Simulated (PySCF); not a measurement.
Gas-phase reaction: SnCl4 + H2O2 → Sn(OH)2 + 2 Cl2

Method: PySCF energies (xtb for GFN2) plus ideal-gas RRHO corrections (1 bar). † marks an energy on the PBE0/def2-TZVP geometry and frequencies; other levels use their own. All species are closed-shell singlets. Sn: scalar-relativistic def2 core potential, no spin-orbit coupling. Sn(OH)2: computed as isolated molecules; such fragments, hydroxides, amides, oligomers or adducts are transient or little studied in the gas. Warning, point group unlike the PBE0 one: H2O2 (GFN2-xTB).

```tsv
level	ΔH°(298 K), kJ
GFN2-xTB	?
PBE/def2-TZVP†	?
PBE0/def2-SVP†	311
PBE0/def2-TZVP	248
LDA/def2-TZVP†	233
```

Task: Fill in the missing entries.

Result: 
- GFN2-xTB, ΔH°(298 K), kJ: 76
- PBE/def2-TZVP†, ΔH°(298 K), kJ: 212
